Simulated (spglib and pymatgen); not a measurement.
## PmAs$_{3}$ in I4/mmm

Space group I4/mmm (No. 139); a = b = 4.1346 Å, c = 10.1261 Å, α = β = γ = 90.00°

| atom | site | symmetry | x | y | z |
|---|---|---|---|---|---|
| Pm | 2a | 4/mmm | 0.0000 | 0.0000 | 0.0000 |
| As | 4d | -4m2 | 0.0000 | 0.5000 | 0.2500 |
| As | 2b | 4/mmm | 0.0000 | 0.0000 | 0.5000 |

Question: List all atoms of the conventional cell.

Answer: 8 atoms, in fractional coordinates:

```tsv
atom	x	y	z
Pm	0.0000	0.0000	0.0000
Pm	0.5000	0.5000	0.5000
As	0.0000	0.5000	0.2500
As	0.0000	0.5000	0.7500
As	0.5000	0.0000	0.2500
As	0.5000	0.0000	0.7500
As	0.0000	0.0000	0.5000
As	0.5000	0.5000	0.0000
```

Coordinates from mp-1186535 of the Materials Project (computed, not measured). Worked out with spglib and pymatgen to 0.01 Å.
